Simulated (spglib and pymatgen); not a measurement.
Simulated powder pattern, Cu Kα1, λ = 1.54056 Å (kinematic, ideal powder, no thermal factors, no anomalous dispersion; the 14 strongest lines at most, above 1 %, up to 2θ = 90°):

| 2θ (°) | I/Imax (%) |
|---|---|
| 12.04 | 58 |
| 24.21 | 13 |
| 24.66 | 22 |
| 25.65 | 30 |
| 29.29 | 100 |
| 37.67 | 15 |
| 40.99 | 35 |
| 42.80 | 35 |
| 44.62 | 14 |
| 49.78 | 11 |
| 52.71 | 18 |
| 60.75 | 10 |
| 67.55 | 13 |
| 70.15 | 15 |

Q: Which structure gives this pattern?
A) Pr2SO2, P-3m1 (No. 164), a = b = 4.0079 Å, c = 6.8797 Å, α = β = 90.00°, γ = 120.00°
B) KCr5S8, C2/m (No. 12), a = 17.9809 Å, b = 3.4935 Å, c = 8.7044 Å, α = γ = 90.00°, β = 105.45°
C) KPrS2, R-3m, hexagonal axes (No. 166), a = b = 4.2220 Å, c = 22.0388 Å, α = β = 90.00°, γ = 120.00°
D) RbPrS2, R-3m, hexagonal axes (No. 166), a = b = 4.2499 Å, c = 23.0577 Å, α = β = 90.00°, γ = 120.00°

A: C, KPrS2, R-3m, hexagonal axes (No. 166), a = b = 4.2220 Å, c = 22.0388 Å, α = β = 90.00°, γ = 120.00°

Other candidates: Pr2SO2, DFT-relaxed, Materials Project mp-3236; RbPrS2, DFT-relaxed, Materials Project mp-9362; KCr5S8, DFT-relaxed, Materials Project mp-12178.

Coordinates from mp-15782 of the Materials Project (computed, not measured). By spglib and pymatgen, symprec 0.01 Å.
